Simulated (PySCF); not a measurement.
Gas-phase reaction: 2 H2CSiH2 + C2H4 → 2 SiH4 + 2 C2H2 (acetylene)

Energies from PySCF, thermal terms from the rigid-rotor harmonic-oscillator model, ideal gas at 1 bar. † marks an energy on the PBE0/def2-TZVP geometry and frequencies; other levels use their own. CCSD(T) freezes the core. 6-31G* has spherical d functions here. All species are closed-shell singlets. B3LYP is the form with VWN-RPA correlation. H2CSiH2: computed as isolated molecules; such fragments, hydroxides, amides, oligomers or adducts are transient or little studied in the gas. CCSD(T) isn't extrapolated to the basis-set limit.

M06-2X/def2-TZVP† gives ΔH°(298 K) = 80 kJ.

**Question.** What do B3LYP/def2-TZVP†, CCSD(T)/def2-TZVPP†, HF/6-31G* give?

**Answer.** B3LYP/def2-TZVP†: 80 kJ; CCSD(T)/def2-TZVPP†: 79 kJ; HF/6-31G*: 21 kJ. For scale, ΔH°(298 K) is 80 kJ at this level, 85 kJ at ωB97M-V/def2-TZVP†, and runs from -27 to 172 kJ over the 20 levels computed.
